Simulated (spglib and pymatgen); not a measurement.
SrNb2O4 in Pbcm

```cif
data_Nb8O16Sr4
_chemical_formula_sum 'Sr4 Nb8 O16'
_space_group_name_H-M_alt 'Pbcm'
_space_group_IT_number 57
_space_group_name_Hall '-P 2c 2b'
_cell_length_a 5.12647
_cell_length_b 12.58162
_cell_length_c 5.92016
_cell_angle_alpha 90.000
_cell_angle_beta 90.000
_cell_angle_gamma 90.000
loop_
_atom_site_label
_atom_site_type_symbol
_atom_site_symmetry_multiplicity
_atom_site_Wyckoff_symbol
_atom_site_fract_x
_atom_site_fract_y
_atom_site_fract_z
_atom_site_occupancy
Sr1 Sr 4 d 0.69728 0.49648 0.25000 1
Nb1 Nb 4 c 0.15581 0.75000 0.00000 1
Nb2 Nb 4 d 0.34157 0.25282 0.25000 1
O1 O 4 d 0.01120 0.35471 0.25000 1
O2 O 4 d 0.01033 0.14832 0.25000 1
O3 O 8 e 0.50805 0.14360 0.00440 1
```

Decompose the zone-centre vibrations into irreducible representations and say which are IR or Raman active.

Point group mmm, 28 atoms in the primitive cell, 84 modes. Γ = 12Ag + 13B1g + 9B2g + 8B3g + 8Au + 9B1u + 13B2u + 12B3u. Acoustic: B1u + B2u + B3u. IR active: 8B1u + 12B2u + 11B3u. Raman active: 12Ag + 13B1g + 9B2g + 8B3g. Silent: 8Au. (Labels as in phonopy's character tables, standard setting.)

Coordinates from mp-768342 of the Materials Project (computed, not measured). Worked out with spglib and pymatgen to 0.01 Å.
